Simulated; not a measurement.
The band gap in a series of structures.

Cell A: a sheet of composition Pd2Te4, 6 atoms, rectangular cell of 6.14 × 6.44 Å (39.6 Å²), symmetry P2₁/c, 1.7 Å thick under 16 Å of vacuum, in-plane vectors relaxed; planes from bottom to top: Te2 | Pd2 | Te2; a model cell; spin state with PBE: run without spin, k-point mesh 6×6×1.
```
CELL_PARAMETERS angstrom
      6.14473     0.00000     0.00000
      0.00000     6.44222     0.00000
      0.00000     0.00000    17.68822
ATOMIC_POSITIONS crystal
  Pd 0.50000 0.00000 0.50000
  Pd 0.00000 0.50000 0.50000
  Te 0.88182 0.86848 0.54782
  Te 0.11818 0.13152 0.45218
  Te 0.38182 0.63152 0.45218
  Te 0.61818 0.36848 0.54782
```

Cell B: a sheet of composition Pd2Te4, 6 atoms, square cell of 6.46 Å (41.7 Å²), symmetry P-42₁m, 1.7 Å thick under 17 Å of vacuum, in-plane vectors relaxed; planes from bottom to top: Te2 | Pd2 | Te2; a model cell; spin state with PBE: run without spin, k-point mesh 6×6×1.
```
CELL_PARAMETERS angstrom
      6.45551     0.00000     0.00000
      0.00000     6.45551     0.00000
      0.00000     0.00000    18.61000
ATOMIC_POSITIONS crystal
  Pd 0.00000 0.00000 0.50000
  Pd 0.50000 0.50000 0.50000
  Te 0.15645 0.65645 0.54574
  Te 0.84355 0.34355 0.54574
  Te 0.34355 0.15645 0.45426
  Te 0.65645 0.84355 0.45426
```

Computed with an electronic-structure code (plane waves, PAW), the program's default PAW set, cutoff 420 eV, 500 eV for r2SCAN. The structures are at rest with PBE; other levels are single points on them. HSE06 runs on coarser k-point meshes, its gaps mended by the PBE difference between the two meshes. Neutral cells; Fermi-Dirac smearing of at most 0.05 eV in the solids, energies taken to zero width. The lattices are those relaxed with PBE, so at other levels the solids can be strained, which adds to the spread. Cells are local rest points, mostly with their start's symmetry. Spin-orbit coupling is left out. A dispersion term ran beside these levels; it doesn't touch the electrons. Gaps are highest filled to lowest empty Kohn-Sham level on the run's k-point mesh, states of defects and surfaces included; edges off the mesh make the true gap smaller, and under 0.08 eV counts as none.

Task: Give the band gap (eV) at the level HSE06, cell by cell.

Result: 
```tsv
system	HSE06
A	1.93
B	1.04
```

With HSE06 the value of A exceeds that of B by 0.89 eV.

Task: And at the other levels?

Result: 
| system | PBE | r2SCAN |
|---|---|---|
| A | 1.29 | 1.46 |
| B | 0.44 | 0.53 |

With PBE the value of A exceeds that of B by 0.85 eV. With r2SCAN the value of A exceeds that of B by 0.93 eV.

The program is a code for electronic structure.
